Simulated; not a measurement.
**Slabs of Ag (fcc) compared**

The numbers are results of PBE (plane waves to 420 eV, PAW), not measurements.

Model cells with vacuum, atoms relaxed in the symmetry of the start, in-plane lattice held; no spin polarisation, no spin-orbit coupling. Bare faces use the smallest surface cell. Energies are static and count from the bulk.

```
slab, as cut                thickness (Å)  work function (eV)  excess energy per area of a face (J/m²)
--------------------------  -------------  ------------------  ---------------------------------------
(100) film, 5 layers, bare            8.3                   …                                        …
(110) film, 6 layers, bare            7.3                4.20                                     0.89
(111) film, 4 layers, bare            7.2                4.49                                     0.75
```

Q: Complete the blanks.

A: 
- (100) film, 5 layers, bare, work function (eV): 4.23
- (100) film, 5 layers, bare, excess energy per area of a face (J/m²): 0.82
